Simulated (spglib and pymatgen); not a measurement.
Space group P-1 (No. 2); a = 6.554 Å, b = 6.561 Å, c = 9.776 Å, α = 72.07°, β = 80.16°, γ = 67.13°

```json
[
 {"atom": "K", "site": "2i", "symmetry": "1", "x": "0.7756", "y": "0.0419", "z": "0.3856"},
 {"atom": "K", "site": "2i", "symmetry": "1", "x": "0.2599", "y": "0.4117", "z": "0.8282"},
 {"atom": "K", "site": "2i", "symmetry": "1", "x": "0.2413", "y": "0.7608", "z": "0.0246"},
 {"atom": "K", "site": "2i", "symmetry": "1", "x": "0.2735", "y": "0.5140", "z": "0.4407"},
 {"atom": "Zr", "site": "2i", "symmetry": "1", "x": "0.2800", "y": "0.1537", "z": "0.2444"},
 {"atom": "O", "site": "2i", "symmetry": "1", "x": "0.0378", "y": "0.2898", "z": "0.3773"},
 {"atom": "O", "site": "2i", "symmetry": "1", "x": "0.5384", "y": "0.1586", "z": "0.6458"},
 {"atom": "O", "site": "2i", "symmetry": "1", "x": "0.4676", "y": "0.3444", "z": "0.1934"},
 {"atom": "O", "site": "2i", "symmetry": "1", "x": "0.1403", "y": "0.1595", "z": "0.0788"}
]
```

Task: With the formal charges K +1, Zr +4, O -2, give the electrostatic site potentials and the Ewald energy per formula unit.

Result: Ewald energy -183.99 eV per K4ZrO4 (-17753 kJ/mol). Potentials: K (2i at 0.776, 0.042, 0.386) -9.54 V, K (2i at 0.260, 0.412, 0.828) -10.08 V, K (2i at 0.241, 0.761, 0.025) -10.26 V, K (2i at 0.274, 0.514, 0.441) -10.96 V, Zr (2i) -39.02 V, O (2i at 0.038, 0.290, 0.377) 21.30 V, O (2i at 0.538, 0.159, 0.646) 21.11 V, O (2i at 0.468, 0.344, 0.193) 21.56 V, O (2i at 0.140, 0.159, 0.079) 21.57 V (zero of potential: the cell average). This is the point-charge term alone, without repulsion, polarisation or covalency.

Structure: Materials Project mp-1211624, relaxed with DFT. (spglib and pymatgen; tolerance 0.01 Å.)
